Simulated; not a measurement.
**LiVPO4: paramagnetic NMR shifts**

Aim: the shifts that the unpaired electrons of V give to the NMR lines of 7Li, 31P and 17O in LiVPO4 at 298 K.

Program: an electronic-structure code. Level of theory: DFT, PBEsol+U, plane-wave PAW, default files (PAW set soft_2), collinear spin, scalar-relativistic. Results are calculated unless marked as measured.

## Step 1: The structure

It takes space group Pnma (No. 62, orthorhombic). The conventional cell has a = 9.419 Å, b = 6.320 Å, c = 4.985 Å, α = 90.00°, β = 90.00°, γ = 90.00°. Nearest to V lie 6 O at 2.12 to 2.28 Å. P has 4 O at 1.53 to 1.58 Å nearest. Nearest to O lie 1 P at 1.53 Å and 1 Li at 2.03 Å and 1 V at 2.12 Å. Nearest to O lie 1 P at 1.58 Å and 2 V at 2.17 Å and 1 Li at 2.35 Å. O has 1 P at 1.58 Å and 1 Li at 2.04 Å and 2 V at 2.28 Å nearest. Li has 4 O at 2.03 to 2.35 Å nearest. Farther neighbours and most contacts between anions are not listed.

The cell is a computed entry of the Materials Project; it need not be the form that is stable at ambient conditions. The atoms were relaxed beforehand at this level of theory at fixed cell, with all moments parallel.

## Step 2: The ferromagnetic state

The hyperfine field is read from the state with all V moments parallel, which stands for the saturated paramagnet. A Hubbard U holds the open shell closer to the ion than the plain functional does, which changes how much spin reaches the ligands.

input.yaml reads:

```yaml
crystal:
  lattice:
    - [6.3202930028, 0.0, 0.0]
    - [0.0, 4.9845850028, 0.0]
    - [-2.1436e-05, 0.0, 9.4186290012]
  atoms:
    - { symbol: V, position: [0.0, 0.5, 0.5], spin: 3.0 }
    - { symbol: V, position: [0.0, 0.0, 0.0], spin: 3.0 }
    - { symbol: V, position: [0.5, 0.5, 0.5], spin: 3.0 }
    - { symbol: V, position: [0.5, 0.0, 0.0], spin: 3.0 }
    - { symbol: P, position: [0.249996637, 0.5149207984, 0.1783378113] }
    - { symbol: P, position: [0.750003363, 0.0149207984, 0.3216621887] }
    - { symbol: P, position: [0.249996637, 0.9850792016, 0.6783378113] }
    - { symbol: P, position: [0.750003363, 0.4850792016, 0.8216621887] }
    - { symbol: O, position: [0.0479362045, 0.6479855969, 0.1216276325] }
    - { symbol: O, position: [0.4520512936, 0.6479846416, 0.1216212873] }
    - { symbol: O, position: [0.5479487064, 0.1479846416, 0.3783787127] }
    - { symbol: O, position: [0.9520637955, 0.1479855969, 0.3783723675] }
    - { symbol: O, position: [0.4520512936, 0.8520153584, 0.6216212873] }
    - { symbol: O, position: [0.0479362045, 0.8520144031, 0.6216276325] }
    - { symbol: O, position: [0.5479487064, 0.3520153584, 0.8783787127] }
    - { symbol: O, position: [0.9520637955, 0.3520144031, 0.8783723675] }
    - { symbol: O, position: [0.7499981226, 0.0573293885, 0.1551216968] }
    - { symbol: O, position: [0.2500018774, 0.5573293885, 0.3448783032] }
    - { symbol: O, position: [0.7499981226, 0.4426706115, 0.6551216968] }
    - { symbol: O, position: [0.2500018774, 0.9426706115, 0.8448783032] }
    - { symbol: O, position: [0.2499960271, 0.2092848372, 0.1346644668] }
    - { symbol: O, position: [0.7500039729, 0.7092848372, 0.3653355332] }
    - { symbol: O, position: [0.2499960271, 0.2907151628, 0.6346644668] }
    - { symbol: O, position: [0.7500039729, 0.7907151628, 0.8653355332] }
    - { symbol: Li, position: [0.7499893159, 0.5270233355, 0.1711707207] }
    - { symbol: Li, position: [0.2500106841, 0.0270233355, 0.3288292793] }
    - { symbol: Li, position: [0.7499893159, 0.9729766645, 0.6711707207] }
    - { symbol: Li, position: [0.2500106841, 0.4729766645, 0.8288292793] }
magnetization:
  spin_polarized: true
kpoints:
  mp_grid: { grid: [4, 5, 3] }
scf:
  lower_state_search: "off"
  occupations: { method: fermi_dirac, width: 0.02 }
hamiltonian:
  xc: pbesol
  hubbard: [{ species: V, l: d, u_eff: 3.25 }]
output:
  efg:
    contact_densities: true
    quadrupole_moments_barn: { V: -0.052, O: -0.02558, Li: -0.0401 }
  forces: false
  write_density: true
  write_potential: true
  elf: true
  volumetric_format: npy
```

Command:

```bash
$ dft run input.yaml --threads 8 --pin off --max-ram 16384MiB --backend cpu --events-out ev --progress --plain --runs-dir out
```

Numbers of over 12 decimals in the logs are rounded to 6 here.

Log:

```text
[a pick of lines, long numbers rounded; other set-up, energy and force rows are left out]
Functional definition: PBEsol
Crystal: 28 atoms, lattice volume = 296.725 Å³
Basis set: ecut = 420 eV, 5831 PW (Γ)
Symmetry: 4 space group operations
Magnetic group: BNS 14.75 (UNI 82), of the structure as read, at distance tolerance 6.7e-5 Å
k-points: 21 of 60
Functional: x = pbesol(κ = 0.804, μ = 0.123457), c = pbesol(β = 0.046)
SCF iter   1: F=—  HF=-24320.784141 eV  |F-HF|=—  |Δ(HF+E_count)|=         —  Δρ=1.32e-1 (↑1.32e-1 ↓5.41e-2)  dr2=1.42e2  dr2_m=5.64e0  M=12.002 μB ∫|m|=17.401 μB  β_m=0.30  ethr=3.10e-3  ⟨swp⟩=6.8  Hψ=22272  notcnv=0  defer=185
preconditioner: auto → Kerker (q_TF=auto, 2.510 Å⁻¹)  [metal: Δε(μ)=0.011 eV  Ē_g=12.974 eV  σ=0.020 eV  W_gap=0.14  n_scr=76 (ndim 8)  ℏωp=25.5 eV  f_vac=0.000  D(μ)=2.33/eV (n_scr^D=4)]
SCF iter   2: F=—  HF=-24304.013536 eV  |F-HF|=—  |Δ(HF+E_count)|=    1.68e1  Δρ=4.65e-2 (↑4.65e-2 ↓3.41e-2)  dr2=2.56e1  dr2_m=6.75e-1  M=12.000 μB ∫|m|=13.996 μB  β_m=0.30  ethr=3.10e-3  ⟨swp⟩=3.4  Hψ=10804  notcnv=0  defer=969
preconditioner: auto → Resta (q_TF=auto, 2.510 Å⁻¹)  ε∞=4.4  [insulator: Δε(μ)=0.950 eV  Ē_g=13.886 eV  σ=0.020 eV  W_gap=1.00  n_scr=76 (ndim 8)  ℏωp=25.5 eV  f_vac=0.000  D(μ)=0.00/eV (n_scr^D=0)  ε∞_Penn≈4.4]
SCF iter   3: F=—  HF=-24300.899187 eV  |F-HF|=—  |Δ(HF+E_count)|=    3.11e0  Δρ=2.78e-2 (↑2.78e-2 ↓1.97e-2)  dr2=6.90e0  dr2_m=4.26e-1  M=12.000 μB ∫|m|=13.280 μB  β_m=0.30  ethr=3.10e-3  ⟨swp⟩=3.3  Hψ=10060  notcnv=0  defer=970
SCF iter   4: F=—  HF=-24300.636513 eV  |F-HF|=—  |Δ(HF+E_count)|=   2.63e-1  Δρ=1.89e-2 (↑1.89e-2 ↓1.19e-2)  dr2=8.20e-1  dr2_m=3.63e-1  M=12.000 μB ∫|m|=12.861 μB  β_m=0.30  ethr=3.10e-3  ⟨swp⟩=4.2  Hψ=9027  notcnv=0  defer=942
SCF iter   5: F=—  HF=-24301.422940 eV  |F-HF|=—  |Δ(HF+E_count)|=   7.86e-1  Δρ=1.44e-2 (↑1.44e-2 ↓8.06e-3)  dr2=4.11e-1  dr2_m=2.12e-1  M=12.000 μB ∫|m|=12.732 μB  β_m=0.65  ethr=4.55e-4  ⟨swp⟩=4.0  Hψ=6674  notcnv=0  defer=940
SCF iter   6: F=—  HF=-24302.461107 eV  |F-HF|=—  |Δ(HF+E_count)|=    1.04e0  Δρ=2.84e-3 (↑2.01e-3 ↓2.84e-3)  dr2=3.76e-2  dr2_m=2.08e-3  M=12.000 μB ∫|m|=12.443 μB  β_m=0.62  ethr=2.28e-4  ⟨swp⟩=5.6  Hψ=10652  notcnv=0  defer=933
SCF iter   7: F=—  HF=-24302.459613 eV  |F-HF|=—  |Δ(HF+E_count)|=   1.49e-3  Δρ=9.99e-4 (↑9.99e-4 ↓6.25e-4)  dr2=5.23e-3  dr2_m=8.09e-4  M=12.000 μB ∫|m|=12.405 μB  β_m=0.73  ethr=2.09e-5  ⟨swp⟩=4.6  Hψ=9713  notcnv=0  defer=938
SCF iter   8: F=—  HF=-24302.463623 eV  |F-HF|=—  |Δ(HF+E_count)|=   4.01e-3  Δρ=3.89e-4 (↑3.89e-4 ↓2.85e-4)  dr2=7.85e-4  dr2_m=1.25e-4  M=12.000 μB ∫|m|=12.387 μB  β_m=0.87  ethr=2.90e-6  ⟨swp⟩=2.9  Hψ=7315  notcnv=0  defer=938
SCF iter   9: F=—  HF=-24302.464917 eV  |F-HF|=—  |Δ(HF+E_count)|=   1.29e-3  Δρ=1.95e-4 (↑1.95e-4 ↓8.31e-5)  dr2=9.50e-5  dr2_m=2.16e-5  M=12.000 μB ∫|m|=12.377 μB  β_m=0.93  ethr=4.36e-7  ⟨swp⟩=3.0  Hψ=8579  notcnv=0  defer=937
SCF iter  10: F=—  HF=-24302.465307 eV  |F-HF|=—  |Δ(HF+E_count)|=   3.90e-4  Δρ=1.21e-4 (↑1.21e-4 ↓7.51e-5)  dr2=5.32e-5  dr2_m=7.16e-6  M=12.000 μB ∫|m|=12.376 μB  β_m=0.97  ethr=5.28e-8  ⟨swp⟩=2.5  Hψ=8849  notcnv=0  defer=937
SCF iter  11: F=—  HF=-24302.465393 eV  |F-HF|=—  |Δ(HF+E_count)|=   8.65e-5  Δρ=9.15e-5 (↑9.15e-5 ↓8.07e-5)  dr2=5.30e-5  dr2_m=1.88e-6  M=12.000 μB ∫|m|=12.376 μB  β_m=0.90  ethr=2.96e-8  ⟨swp⟩=2.7  Hψ=8141  notcnv=0  defer=937
SCF iter  12: F=—  HF=-24302.465413 eV  |F-HF|=—  |Δ(HF+E_count)|=   1.95e-5  Δρ=3.06e-5 (↑3.06e-5 ↓1.62e-5)  dr2=3.96e-6  dr2_m=4.82e-7  M=12.000 μB ∫|m|=12.377 μB  β_m=0.95  ethr=2.94e-8  ⟨swp⟩=2.2  Hψ=7611  notcnv=0  defer=937
SCF iter  13: F=—  HF=-24302.465418 eV  |F-HF|=—  |Δ(HF+E_count)|=   5.48e-6  Δρ=1.35e-5 (↑1.35e-5 ↓4.91e-6)  dr2=5.41e-7  dr2_m=1.01e-7  M=12.000 μB ∫|m|=12.377 μB  β_m=0.98  ethr=2.20e-9  ⟨swp⟩=2.5  Hψ=8678  notcnv=0  defer=937
iter 14 met the thresholds in force, and the SCF goes on: an eigenvalue changes by 0.21 meV, over its tolerance of 0.07 meV (output.eigenvalues, Limitations)
SCF iter  14: F=-24302.465419 eV  HF=-24302.465419 eV  |F-HF|=3.83e-8  |Δ(HF+E_count)|=   7.46e-7  Δρ=4.54e-6 (↑4.54e-6 ↓1.70e-6)  dr2=4.90e-8  dr2_m=1.39e-8  M=12.000 μB ∫|m|=12.377 μB  β_m=0.99  ethr=5.56e-11  ⟨swp⟩=14.1  Hψ=31136  notcnv=0
iter 15 met the thresholds in force, and the SCF goes on: an eigenvalue changes by 0.09 meV, over its tolerance of 0.06 meV (output.eigenvalues, Limitations)
SCF iter  15: F=-24302.465419 eV  HF=-24302.465419 eV  |F-HF|=3.78e-9  |Δ(HF+E_count)|=   1.46e-7  Δρ=1.85e-6 (↑1.85e-6 ↓7.26e-7)  dr2=8.49e-9  dr2_m=1.93e-9  M=12.000 μB ∫|m|=12.377 μB  β_m=1.00  ethr=2.72e-11  ⟨swp⟩=1.4  Hψ=13793  notcnv=0
SCF iter  16: F=-24302.465419 eV  HF=-24302.465419 eV  |F-HF|=2.08e-8  |Δ(HF+E_count)|=   2.09e-8  Δρ=2.19e-6 (↑2.19e-6 ↓1.30e-6)  dr2=2.64e-8  dr2_m=1.38e-9  M=12.000 μB ∫|m|=12.377 μB  ethr=4.72e-12  ⟨swp⟩=2.2  Hψ=15440  notcnv=0
SCF 1 converged in 16 iterations: F = -24302.465419 eV  dr2 = 2.64e-8
SCF converged after 16 iterations
an eigenvalue changed by more than its tolerance at an iteration that met the thresholds in force, so the SCF went on 2 times, its first undamped step at iteration 15: the last check found none over its tolerance
Magnetization: 12.0000 μB (96.0000 up, 84.0000 down)
[...]
electrostatic potential = -621.789212 V   contact ρ = 2142.216258 e/Å³   contact ρ_s (e/Å³): all electrons -0.120652, valence -0.114861
  atom  11  O  V_zz =    +8.754278   η = 0.4805   by run symmetry: allowed   C_q = -5.4147 MHz
            electrostatic potential = -621.789212 V   contact ρ = 2142.216258 e/Å³   contact ρ_s (e/Å³): all electrons -0.120652, valence -0.114861
  atom  12  O  V_zz =    +8.754450   η = 0.4806   by run symmetry: allowed   C_q = -5.4148 MHz
            electrostatic potential = -621.789334 V   contact ρ = 2142.216444 e/Å³   contact ρ_s (e/Å³): all electrons -0.120643, valence -0.114855
  atom  13  O  V_zz =    +8.754278   η = 0.4805   by run symmetry: allowed   C_q = -5.4147 MHz
            electrostatic potential = -621.789212 V   contact ρ = 2142.216258 e/Å³   contact ρ_s (e/Å³): all electrons -0.120652, valence -0.114861
  atom  14  O  V_zz =    +8.754450   η = 0.4806   by run symmetry: allowed   C_q = -5.4148 MHz
            electrostatic potential = -621.789334 V   contact ρ = 2142.216444 e/Å³   contact ρ_s (e/Å³): all electrons -0.120643, valence -0.114855
  atom  15  O  V_zz =    +8.754278   η = 0.4805   by run symmetry: allowed   C_q = -5.4147 MHz
            electrostatic potential = -621.789212 V   contact ρ = 2142.216258 e/Å³   contact ρ_s (e/Å³): all electrons -0.120652, valence -0.114861
  atom  16  O  V_zz =    +8.754450   η = 0.4806   by run symmetry: allowed   C_q = -5.4148 MHz
            electrostatic potential = -621.789334 V   contact ρ = 2142.216444 e/Å³   contact ρ_s (e/Å³): all electrons -0.120643, valence -0.114855
  atom  17  O  V_zz =    +9.567089   η = 0.0483   by run symmetry: allowed   C_q = -5.9175 MHz
            electrostatic potential = -621.245154 V   contact ρ = 2141.910976 e/Å³   contact ρ_s (e/Å³): all electrons -0.140758, valence -0.146862
  atom  18  O  V_zz =    +9.567089   η = 0.0483   by run symmetry: allowed   C_q = -5.9175 MHz
            electrostatic potential = -621.245154 V   contact ρ = 2141.910976 e/Å³   contact ρ_s (e/Å³): all electrons -0.140758, valence -0.146862
  atom  19  O  V_zz =    +9.567089   η = 0.0483   by run symmetry: allowed   C_q = -5.9175 MHz
            electrostatic potential = -621.245154 V   contact ρ = 2141.910976 e/Å³   contact ρ_s (e/Å³): all electrons -0.140758, valence -0.146862
  atom  20  O  V_zz =    +9.567089   η = 0.0483   by run symmetry: allowed   C_q = -5.9175 MHz
            electrostatic potential = -621.245154 V   contact ρ = 2141.910976 e/Å³   contact ρ_s (e/Å³): all electrons -0.140758, valence -0.146862
  atom  21  O  V_zz =    +9.571902   η = 0.0535   by run symmetry: allowed   C_q = -5.9204 MHz
            electrostatic potential = -621.278678 V   contact ρ = 2142.169426 e/Å³   contact ρ_s (e/Å³): all electrons -0.081933, valence -0.091563
  atom  22  O  V_zz =    +9.571902   η = 0.0535   by run symmetry: allowed   C_q = -5.9204 MHz
            electrostatic potential = -621.278678 V   contact ρ = 2142.169426 e/Å³   contact ρ_s (e/Å³): all electrons -0.081933, valence -0.091563
  atom  23  O  V_zz =    +9.571902   η = 0.0535   by run symmetry: allowed   C_q = -5.9204 MHz
            electrostatic potential = -621.278678 V   contact ρ = 2142.169426 e/Å³   contact ρ_s (e/Å³): all electrons -0.081933, valence -0.091563
  atom  24  O  V_zz =    +9.571902   η = 0.0535   by run symmetry: allowed   C_q = -5.9204 MHz
            electrostatic potential = -621.278678 V   contact ρ = 2142.169426 e/Å³   contact ρ_s (e/Å³): all electrons -0.081933, valence -0.091563
  atom  25  Li V_zz =    -0.194554   η = 0.9376   by run symmetry: allowed   C_q = +0.1886 MHz
            electrostatic potential = -169.387837 V   contact ρ = 92.895490 e/Å³   contact ρ_s (e/Å³): all electrons +0.000239, valence +0.000233
  atom  26  Li V_zz =    -0.194554   η = 0.9376   by run symmetry: allowed   C_q = +0.1886 MHz
            electrostatic potential = -169.387837 V   contact ρ = 92.895490 e/Å³   contact ρ_s (e/Å³): all electrons +0.000239, valence +0.000233
  atom  27  Li V_zz =    -0.194554   η = 0.9376   by run symmetry: allowed   C_q = +0.1886 MHz
            electrostatic potential = -169.387837 V   contact ρ = 92.895490 e/Å³   contact ρ_s (e/Å³): all electrons +0.000239, valence +0.000233
  atom  28  Li V_zz =    -0.194554   η = 0.9376   by run symmetry: allowed   C_q = +0.1886 MHz
            electrostatic potential = -169.387837 V   contact ρ = 92.895490 e/Å³   contact ρ_s (e/Å³): all electrons +0.000239, valence +0.000233
--- Band table (eV; the first three rows and the last of 42) ---
  k-point 0 ↑: bands = ["-55.6965", "-55.6965", "-55.6882", "-55.6881", "-36.6824", "-36.6824", "-36.6823", "-36.6820", "-29.7973", "-29.7973", "-29.7180", "-29.7175", "-29.7041", "-29.7039", "-29.6983", "-29.6982", "-29.6691", "-29.6689", "-29.6417", "-29.6416", "-14.3744", "-14.1736", "-14.0293", "-13.9534", "-11.9671", "-11.7502", "-11.7364", "-11.7097", "-11.6899", "-11.6362", "-11.6147", "-11.5617", "-11.5176",  [...]
  k-point 1 ↑: bands = ["-55.6965", "-55.6965", "-55.6881", "-55.6881", "-36.6824", "-36.6823", "-36.6823", "-36.6821", "-29.7973", "-29.7973", "-29.7179", "-29.7177", "-29.7040", "-29.7040", "-29.6982", "-29.6982", "-29.6691", "-29.6690", "-29.6417", "-29.6416", "-14.3340", "-14.2386", "-13.9980", "-13.9648", "-11.9016", "-11.7841", "-11.7295", "-11.7067", "-11.6962", "-11.6769", "-11.6069", "-11.5836", "-11.4785",  [...]
  k-point 2 ↑: bands = ["-55.6965", "-55.6965", "-55.6881", "-55.6881", "-36.6824", "-36.6824", "-36.6824", "-36.6822", "-29.7973", "-29.7973", "-29.7179", "-29.7175", "-29.7041", "-29.7040", "-29.6983", "-29.6982", "-29.6693", "-29.6692", "-29.6418", "-29.6417", "-14.3216", "-14.1433", "-14.0340", "-13.9632", "-11.9709", "-11.7414", "-11.7367", "-11.7219", "-11.6991", "-11.6281", "-11.6189", "-11.5617", "-11.5214",  [...]
  k-point 20 ↓: bands = ["-53.0754", "-53.0754", "-53.0754", "-53.0754", "-36.6812", "-36.6812", "-36.6811", "-36.6811", "-27.2066", "-27.2066", "-27.2065", "-27.2065", "-27.1276", "-27.1276", "-27.1276", "-27.1275", "-27.0166", "-27.0166", "-27.0165", "-27.0165", "-14.0764", "-14.0764", "-14.0635", "-14.0635", "-11.8112", "-11.8112", "-11.7766", "-11.7766", "-11.6484", "-11.6483", "-11.6282", "-11.6281", "-11.4668", [...]
Occupation matrices written to <dir>
[key lines of the parts left out:]
Free energy (F): -24302.465419 eV
Fermi energy:    9.410405 eV
```

Run time: 32 s. Hardware: 8 threads of AMD EPYC 7R43, shared host; peak memory 2.8 GiB.

The cell holds 12.00 μB on 4 V, so S = 1.50. The contact field is B = (2μ₀/3) μB ρ_s, 7.769 T for 1 e/Å³, and A_iso = γB/(2πS) sums over all ions. The valence part leaves out the polarisation of the shells that the files keep in the core (H has none; for Li and Na most or all inner electrons count as valence):

```csv
site,atom,atoms in cell,links to V,field (T),valence part (T),A_iso (MHz)
Li,25,4,6 V through links of 100 to 107° (6),0.00186,0.00181,0.0205
P,5,4,6 V through links of 126 to 132° (6),3.52,3.44,40.5
O(1),9,8,bonded to 1 V at 2.12 Å,-0.937,-0.892,3.61
O(2),17,4,bonded to 2 V at 2.17 Å,-1.09,-1.14,4.21
O(3),21,4,bonded to 2 V at 2.28 Å,-0.637,-0.711,2.45
```

Spin density in the ac plane at fractional y = 0.027, with atoms of V and P and O and Li within 0.2 Å of it.

Ten even steps from '_' (0.0 e/Å³) to '@' (2.6 e/Å³), each cell a mean:
```
##--..________..++##==..________::++
::______________..::..____________::
____________________________________
____________________________________
____________________________________
____________________________________
____________________________________
____________________________________
____________________________________
____________________________________
____________________________________
____________________________________
____________________________________
____________________________________
____________________________________
____________________________________
____________________________________
____________________________________
____________________________________
____________________________________
____________________________________
..______________....________________
==..____________::==______________::
@@==..________::##@@++..________::##
```
Columns run along a (6.3 Å), rows up along c (9.4 Å). Atoms in or near the plane, at fractional coordinates: V at (0.00, 0.00), V at (0.50, 0.00), P at (0.75, 0.32), O at (0.75, 0.16), Li at (0.25, 0.33).

(Continued in part 2 of 2.)

[Logs are printed without paths, hosts, clocks, repeated set-up lines and the standing remarks that a program may print on its own settings, such as how far it seeks lower states.]

[Hosts, paths, dates, database ids (printed as entryN), source tags and the programs' standing remarks are cut or masked in the printed files.]
